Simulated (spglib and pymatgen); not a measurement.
```cif
data_H8Hg4O18P4
_chemical_formula_sum 'Hg4 H8 P4 O18'
_space_group_name_H-M_alt 'P-1'
_space_group_IT_number 2
_space_group_name_Hall '-P 1'
_cell_length_a 7.04464
_cell_length_b 7.54476
_cell_length_c 8.10763
_cell_angle_alpha 84.914
_cell_angle_beta 75.129
_cell_angle_gamma 73.571
loop_
_atom_site_label
_atom_site_type_symbol
_atom_site_symmetry_multiplicity
_atom_site_Wyckoff_symbol
_atom_site_fract_x
_atom_site_fract_y
_atom_site_fract_z
_atom_site_occupancy
Hg1 Hg 2 i 0.18930 0.23090 0.52130 1
Hg2 Hg 2 i 0.73630 0.36420 0.24530 1
H1 H 2 i 0.17760 0.10300 0.14450 1
H2 H 2 i 0.16660 0.27040 0.01410 1
H3 H 2 i 0.20130 0.02960 0.87020 1
H4 H 2 i 0.58310 0.02480 0.26130 1
P1 P 2 i 0.22260 0.53640 0.18810 1
P2 P 2 i 0.33080 0.79550 0.36160 1
O1 O 2 i 0.11050 0.16320 0.05300 1
O2 O 2 i 0.00770 0.43090 0.72760 1
O3 O 2 i 0.31220 0.00410 0.32250 1
O4 O 2 i 0.16440 0.75930 0.51800 1
O5 O 2 i 0.27580 0.73250 0.19580 1
O6 O 2 i 0.35730 0.39020 0.28390 1
O7 O 2 i 0.26900 0.48650 0.00050 1
O8 O 2 i 0.45390 0.31260 0.63060 1
O9 O 2 i 0.72780 0.02500 0.24510 1
```

**Question.** Which lines does a powder of this crystal give with Cu Kα radiation (λ = 1.54184 Å)?

**Answer.** Simulated powder pattern, Cu Kα, λ = 1.54184 Å (kinematic, ideal powder, no thermal factors, no anomalous dispersion; the 30 strongest lines at most, above 1 %, up to 2θ = 90°):

```csv
2θ (°),I/Imax (%),hkl
11.29,100,(001)
12.23,40,(010)
15.38,13,(101)
16.53,19,(011)
19.65,26,(-1 0 1)
21.27,36,(1 1 -1)
21.99,37,(1 -1 1)
24.55,37,(112)
24.61,19,(020)
24.69,36,(120)
26.05,26,(0 -1 2)
26.16,40,(211)
26.97,63,(021)
27.21,65,(200)
28.40,48,(1 -1 2)
30.39,11,(212)
30.48,30,(1 1 -2)
30.99,35,(221)
32.90,17,(2 -1 0)
33.11,24,(-1 1 2)
33.42,12,(022)
39.12,17,(1 3 -1)
42.14,19,(320)
42.43,13,(232)
43.07,14,(0 -2 3)
45.25,13,(-2 2 1)
46.36,13,(004)
47.33,12,(303)
47.58,13,(133)
47.99,12,(204)
```

Coordinates from mp-757608 of the Materials Project (computed, not measured). Analysis: spglib and pymatgen, 0.01 Å.
